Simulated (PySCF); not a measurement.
Gas-phase reaction: CH3SiH3 + 2 CH2 → (CH3)3SiH

Computed with PySCF and rigid-rotor harmonic-oscillator thermochemistry at 1 bar. † marks an energy on the PBE0/def2-TZVP geometry and frequencies; other levels use their own. 6-31G* has spherical d functions here. Open shells (unrestricted): CH2 (multiplicity 3); the rest are closed-shell singlets. B3LYP is the form with VWN-RPA correlation. The harmonic model lacks anharmonicity and excited electronic states, which grow with temperature; levels with a mode under 35 cm⁻¹ are left out. Internal rotation in CH3SiH3, (CH3)3SiH is treated as a harmonic vibration of one conformer, which makes the entropy rough.

ΔH° and ΔS° at 298 K: B3LYP/6-31G* -880 kJ, -314 J/K; B3LYP/def2-TZVP† -867 kJ, -315 J/K; BLYP/def2-TZVP† -859 kJ, -315 J/K; M06-2X/def2-TZVP† -890 kJ, -315 J/K.

Question: With the heat capacities included, give log10 K (1 bar) at 500, 800, 1000, 1400, 1800 K from B3LYP/6-31G*, B3LYP/def2-TZVP†, BLYP/def2-TZVP†, M06-2X/def2-TZVP†.

Answer: 
```tsv
T (K)	B3LYP/6-31G*	B3LYP/def2-TZVP†	BLYP/def2-TZVP†	M06-2X/def2-TZVP†
500	75.4	74.1	73.2	76.4
800	40.9	40.1	39.5	41.5
1000	29.4	28.8	28.3	29.9
1400	16.4	15.9	15.6	16.8
1800	9.2	8.9	8.6	9.5
```
